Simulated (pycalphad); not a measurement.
All values are pycalphad results on the COST 507 light-alloy database (1999) (1 atm), not direct measurements. These are 1990s assessments: newer ones move some temperatures and phases. Diffusion is slow at the low end, where real alloys seldom reach equilibrium.

Molar enthalpy of Nb-21.7Ti (at.%) in equilibrium (SER reference):

| T (K) | H (kJ/mol) | phases |
|---|---|---|
| 3000 | 119.51 | liquid |
| 2850 | 113.10 | liquid |
| 2700 | 106.70 | liquid |
| 2650 | 104.59 | liquid |
| 2600 | 102.52 | liquid |
| 2550 | 100.14 | liquid + bcc |
| 2450 | 70.46 | bcc |
| 2400 | 68.51 | bcc |
| 2250 | 62.78 | bcc |
| 2100 | 57.27 | bcc |
| 1950 | 51.98 | bcc |
| 1800 | 46.90 | bcc |
| 1650 | 42.02 | bcc |
| 1500 | 37.32 | bcc |
| 1350 | 32.77 | bcc |
| 1200 | 28.36 | bcc |
| 1050 | 24.06 | bcc |
| 900 | 19.86 | bcc |
| 750 | 14.17 | bcc + hcp |
| 600 | 8.39 | bcc + hcp |

Cooling from 2600 K to 2450 K, across the freezing range, releases 32.1 kJ/mol, or 386 J/g. The slope is 42 J/(mol K) in the liquid and 39 J/(mol K) just below the solidus, where it includes any heat of precipitation. Liquidus 2551 K, solidus 2456 K. Changes were sought between steps of 50 K, so a narrower field can be missed.
